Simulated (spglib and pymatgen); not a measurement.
Simulated powder pattern, Fe Kα, λ = 1.93735 Å (kinematic, ideal powder, no thermal factors, no anomalous dispersion; the 14 strongest lines at most, above 1 %, up to 2θ = 90°):

```tsv
2θ (°)	I/Imax (%)
28.04	33
31.00	50
31.85	66
34.29	31
35.42	47
35.71	67
39.69	48
41.92	100
44.57	30
45.51	38
49.85	33
54.01	38
56.82	46
59.40	34
```

Task: To which candidate does the pattern belong?
(A) PrEuCuS3, Pnma (No. 62), a = 11.1285 Å, b = 4.0721 Å, c = 11.5027 Å, α = β = γ = 90.00°
(B) EuDyCuS3, Pnma (No. 62), a = 10.2281 Å, b = 3.9039 Å, c = 12.8025 Å, α = β = γ = 90.00°
(C) SmEuCuS3, Pnma (No. 62), a = 10.5307 Å, b = 3.9649 Å, c = 12.8045 Å, α = β = γ = 90.00°
(D) NdEuCuS3, Pnma (No. 62), a = 11.0367 Å, b = 4.0431 Å, c = 11.4245 Å, α = β = γ = 90.00°

Result: A, PrEuCuS3, Pnma (No. 62), a = 11.1285 Å, b = 4.0721 Å, c = 11.5027 Å, α = β = γ = 90.00°

Other candidates: NdEuCuS3, DFT-relaxed, Materials Project mp-1191419; EuDyCuS3, DFT-relaxed, Materials Project mp-542765; SmEuCuS3, DFT-relaxed, Materials Project mp-1190656.

Structure: Materials Project mp-1191152, relaxed with DFT. Analysis: spglib and pymatgen, 0.01 Å.
